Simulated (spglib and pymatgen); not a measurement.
Cs2NaAlF6: one structure

Here is the system:

```
CELL_PARAMETERS angstrom
      3.13844     1.81198    10.12969
     -3.13844     1.81198    10.12969
      0.00000    -3.62395    10.12969
ATOMIC_POSITIONS crystal
  Cs 0.78054 0.78054 0.78054
  Cs 0.21946 0.21946 0.21946
  Cs 0.37186 0.37186 0.37186
  Cs 0.62814 0.62814 0.62814
  Na 0.09790 0.09790 0.09790
  Na 0.90210 0.90210 0.90210
  Al 0.00000 0.00000 0.00000
  Al 0.50000 0.50000 0.50000
  F  0.67530 0.25381 0.67530
  F  0.32470 0.74619 0.32470
  F  0.67530 0.67530 0.25381
  F  0.32470 0.32470 0.74619
  F  0.25381 0.67530 0.67530
  F  0.74619 0.32470 0.32470
  F  0.89982 0.30887 0.89982
  F  0.10018 0.69113 0.10018
  F  0.89982 0.89982 0.30887
  F  0.10018 0.10018 0.69113
  F  0.30887 0.89982 0.89982
  F  0.69113 0.10018 0.10018
```

Reduce this cell to its standard setting and name the space group.

Trigonal, point group -3m, Pearson symbol hR20; the primitive cell holds 20 atoms. Sites, in one of the equivalent choices of origin:

Space group R-3m, hexagonal axes (No. 166); a = 6.2769 Å, b = 6.2769 Å, c = 30.3891 Å, α = 90.00°, β = 90.00°, γ = 120.00°

```tsv
atom	site	symmetry	x	y	z
Cs	6c	3m	0.0000	0.0000	0.2195
Cs	6c	3m	0.0000	0.0000	0.3719
Na	6c	3m	0.0000	0.0000	0.0979
Al	3a	-3m	0.0000	0.0000	0.0000
Al	3b	-3m	0.0000	0.0000	0.5000
F	18h	.m	0.1928	0.3857	0.1319
F	18h	.m	0.2727	0.1363	0.0362
```

Structure: Materials Project mp-6528, relaxed with DFT. (spglib and pymatgen; tolerance 0.01 Å.)
